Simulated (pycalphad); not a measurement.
All values are pycalphad results on the COST 507 light-alloy database (1999) (1 atm), not direct measurements. The database dates from 1999; later assessments differ in places, in temperatures and in the compounds included. Amounts are mole fractions of atoms.

Give the equilibrium state of Mg-0.24Cu (at.%) at 530 K.

HCP_A3, fraction 0.993, with <0.01 Cu at.%; CUMG2, fraction 0.007, with 33.3 Cu at.%.

Give the equilibrium state of Mg-0.24Cu (at.%) at 870 K.


```
T = 870.00 K, P = 101325 Pa, N = 1 mol of atoms
G = -38118 J/mol, H = 16316 J/mol, S = 62.57 J/(mol K)  (SER reference)
chemical potentials (J/mol): Mg -38023, Cu -77265
phase             fraction      x(Mg)      x(Cu)
HCP_A3              0.9642     0.9997   0.000256
LIQUID              0.0358     0.9399     0.0601
```

Database names, with the compositions (at.%) that they take in these runs: CUMG2: Mg 67 Cu 33. HCP_A3 is hcp.
